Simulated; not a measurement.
By hand: formation energy of NbFeF6 (Fm-3m) from the elements

Consider the formation energy of NbFeF6 (Fm-3m) from the elements. Reaction: Fe (bcc) + Nb (bcc) + 3 F2 (gas) → NbFeF6 (Fm-3m). Negative: the products are lower in energy. The value is per atom of the solid.

NbFeF6 (Fm-3m), 8 atoms in the cell; this is a cell whose start was taken from, or built on, an entry of a structure database, and that this text hasn't matched to a measured one; metallic (partly filled levels) with PBE; spin state with PBE: net moment 3.0 μB a cell. Conventional cell: a = b = c = 8.096 Å, α = β = γ = 90.00°.

Fe (bcc, Im-3m), 1 atom in the cell; spin state with PBE: net moment 2.2 μB a cell.

Setting: static, neutral cells (PAW) whose structures rest at the PBE level. The program runs with its default PAW set. A dispersion term (D3(BJ), or D4 for r2SCAN) was computed beside these levels and is taken off wherever the name lacks it. Space groups of crystals are read within 0.01 Å. No Hubbard U is applied. No search over spin orders was made beyond those shown. Where moments are parallel, another order may lie lower.

Total energies of the cells in eV, at zero smearing width. They compare only within one column; the weights balance every element.

```json
[
 {"cell": "NbFeF6 (Fm-3m)", "atoms": "8", "weight": "+1", "PBE": "-13887.24810"},
 {"cell": "Fe (bcc)", "atoms": "1", "weight": "−1", "PBE": "-4480.48514"},
 {"cell": "Nb (bcc)", "atoms": "1", "weight": "−1", "PBE": "-4552.28421"},
 {"cell": "F2 (gas)", "atoms": "2", "weight": "−3", "PBE": "-1611.18697"}
]
```

PBE: (-13887.24810) − (-4480.48514) − (-4552.28421) − 3 × (-1611.18697) = -20.918 eV; dividing by 8 atoms gives -2.61 eV/atom.

What follows from the PBE value: A formula unit of NbFeF6 has 8 atoms, so it forms with -2.6147 × 8 = -20.918 eV, or -2018.3 kJ/mol at 96.485 kJ/mol per eV.
